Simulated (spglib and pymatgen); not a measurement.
Total pair distribution g(r) of the ideal crystal, all pairs weighted alike, broadened by a Gaussian of σ = 0.08 Å:

(r (Å), g(r)): (1.4, 0.00); (1.5, 0.12); (1.6, 0.94); (1.7, 1.94); (1.8, 1.37); (1.9, 0.66); (2.0, 0.33); (2.1, 0.17); (2.2, 0.28); (2.3, 1.24); (2.4, 1.90); (2.5, 1.17); (2.6, 0.62); (2.7, 0.91); (2.8, 1.34); (2.9, 1.08); (3.0, 0.86); (3.1, 0.83); (3.2, 0.89); (3.3, 0.93); (3.4, 0.82); (3.5, 1.00); (3.6, 1.33); (3.7, 1.36); (3.8, 1.41); (3.9, 1.39); (4.0, 0.90); (4.1, 0.66); (4.2, 0.85); (4.3, 0.89); (4.4, 0.87); (4.5, 1.07); (4.6, 1.22); (4.7, 1.25); (4.8, 1.12); (4.9, 1.06); (5.0, 0.95); (5.1, 0.89); (5.2, 0.92); (5.3, 0.85); (5.4, 0.76); (5.5, 0.86); (5.6, 0.94); (5.7, 1.01); (5.8, 1.08); (5.9, 1.16); (6.0, 1.04)

Question: Pick the candidate that matches the pair distribution.
A. VBiO4, Pbcn (No. 60), a = 5.1089 Å, b = 12.0557 Å, c = 5.3716 Å, α = β = γ = 90.00°
B. Ca2V2O7, P-1 (No. 2), a = 6.6774 Å, b = 6.9598 Å, c = 7.0358 Å, α = 85.82°, β = 63.85°, γ = 82.72°
C. Ca3SiO5, R3m, hexagonal axes (No. 160), a = b = 7.0898 Å, c = 25.8095 Å, α = β = 90.00°, γ = 120.00°
D. CaH2O2, P2₁/c (No. 14), a = 5.3953 Å, b = 6.0390 Å, c = 5.9524 Å, α = γ = 90.00°, β = 104.64°

Answer: B, Ca2V2O7, P-1 (No. 2), a = 6.6774 Å, b = 6.9598 Å, c = 7.0358 Å, α = 85.82°, β = 63.85°, γ = 82.72°

Other candidates: VBiO4, DFT-relaxed, Materials Project mp-540864; Ca3SiO5, DFT-relaxed, Materials Project mp-27917; CaH2O2, DFT-relaxed, Materials Project mp-643392.

Structure: Materials Project mp-27614, relaxed with DFT. Analysis: spglib and pymatgen, 0.01 Å.
